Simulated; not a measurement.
# Cost against accuracy: kpoints.mp_grid.grid for LiAgF4 (P1, 6 atoms in the cell)

```
LiAgF4
1.0
    3.32847    -3.16038     0.00000
    3.32847     3.16038     0.00000
   -0.48744     0.00000     3.43838
Li Ag F
1 1 4
Direct
  0.00134   0.99739   0.00210
  0.49356   0.50505   0.50047
  0.70766   0.70753   0.93875
  0.29219   0.29398   0.05724
  0.81432   0.19555   0.49572
  0.19093   0.80049   0.50572
```

Computed with HSE06, default PAW files made with PBE (plane waves).

Base settings: basis.ecutwfc = 30.9 Ry; kpoints.mp_grid.grid = 3 3 5; hamiltonian.xc = hse06; hamiltonian.pseudopotentials = {kind: paw} (the program's default PAW files); scf.occupations.method = fixed.

Misses are taken against the tightest run, 4 4 5, which need not be fully converged itself.

Core times come from one kind of shared machine and are given to one figure; runs under 30 s give none.

The starting cell comes from a database of computed structures (which also holds hypothetical and non-ambient phases and stackings), without a prior relaxation at this level. Its atoms were displaced at random from the sites of space group no. 12. In the base run, forces exceed 1 eV/Å.

```csv
kpoints.mp_grid.grid,largest difference in the force on any atom (eV/Å),core time / reference (rough)
2 2 3,0.049,0.2
3 3 4,0.004,0.6
3 3 5,0.004,0.6
4 4 5,0.000,1
```

Coarsest setting among those run that, with all tighter ones, holds the force on any atom within 0.02 eV/Å of the reference: 3 3 4, off by 0.0038 eV/Å; its saving against the reference is no more than about a factor of 2 in time.

The step from 2 2 3 to 3 3 4: it takes the miss in the force on any atom from 0.049 to 0.0038 eV/Å, for roughly 3 times the time.

Keys are those of the program.
